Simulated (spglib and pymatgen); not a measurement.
Space group P6₃mc (No. 186); a = b = 5.977 Å, c = 14.827 Å, α = β = 90.00°, γ = 120.00°

```csv
atom,site,symmetry,x,y,z
Ba,2b,3m.,0.6667,0.3333,0.4032
Ba,2b,3m.,0.6667,0.3333,0.0976
Ba,2a,3m.,0.0000,0.0000,0.2499
Gd,2a,3m.,0.0000,0.0000,0.0011
Ru,2b,3m.,0.3333,0.6667,0.3360
Ir,2b,3m.,0.3333,0.6667,0.1653
O,6c,.m.,0.0205,0.5103,0.2506
O,6c,.m.,0.1766,0.3533,0.4099
O,6c,.m.,0.1763,0.3526,0.0884
```

Decompose the zone-centre vibrations into irreducible representations and say which are IR or Raman active.

Point group 6mm, 30 atoms in the primitive cell, 90 modes. Γ = 12A1 + 3A2 + 12B1 + 3B2 + 15E1 + 15E2. Acoustic: A1 + E1. IR active: 11A1 + 14E1. Raman active: 11A1 + 14E1 + 15E2. Silent: 3A2 + 12B1 + 3B2. (Labels as in phonopy's character tables, standard setting.)

State what symmetry allows for the dielectric, piezoelectric and elastic tensors.


| Item | Result |
|---|---|
| Point group | 6mm |
| Centre of inversion | no |
| Chiral (Sohncke) group | no |
| Spontaneous polarisation | allowed, components z |
| Dielectric tensor | 2 independent; non-zero ε11, ε22, ε33 |
| Piezoelectric tensor | 3 independent; non-zero d15, d24, d31, d32, d33 |
| Elastic tensor | 5 independent; non-zero C11, C12, C13, C22, C23, C33, C44, C55, C66 |

(Cartesian frame: a along x, b in the xy plane; Voigt indices.)

Coordinates from mp-1228796 of the Materials Project (computed, not measured). By spglib and pymatgen, symprec 0.01 Å.
